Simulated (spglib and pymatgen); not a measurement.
A powder of Rb₃FeF₆ is cubic.

Simulated powder pattern, Cu Kα, λ = 1.54184 Å (kinematic, ideal powder, no thermal factors, no anomalous dispersion; the 18 strongest lines at most, above 1 %, up to 2θ = 90°):

| 2θ (°) | I/Imax (%) |
|---|---|
| 27.84 | 100 |
| 32.77 | 1.9 |
| 34.27 | 8.5 |
| 39.78 | 40 |
| 43.52 | 3.2 |
| 49.25 | 37 |
| 52.46 | 1.4 |
| 57.52 | 23 |
| 65.09 | 20 |
| 68.69 | 1.5 |
| 72.21 | 7.0 |
| 79.06 | 22 |
| 81.59 | 1.2 |
| 85.76 | 3.3 |

Question: Assign Miller indices and find the cell.

Answer: With 1/d² = (h² + k² + l²)/a², the values of sin²θ stand in the ratios 8 : 11 : 12 : 16 : 19 : 24 : 27 : 32 : 40 : 44 : 48 : 56 : 59 : 64. Centring F, a = b = c = 9.064 Å, α = β = γ = 90.00°. Lines: 27.84° (220), 32.77° (311), 34.27° (222), 39.78° (400), 43.52° (331), 49.25° (422), 52.46° (333)+(511), 57.52° (440), 65.09° (620), 68.69° (622), 72.21° (444), 79.06° (642), 81.59° (731)+(553), 85.76° (800). The structure behind the pattern has space group Fm-3m (No. 225); the lines alone need not fix it.

Structure: Materials Project mp-1113833, relaxed with DFT. By spglib and pymatgen, symprec 0.01 Å.
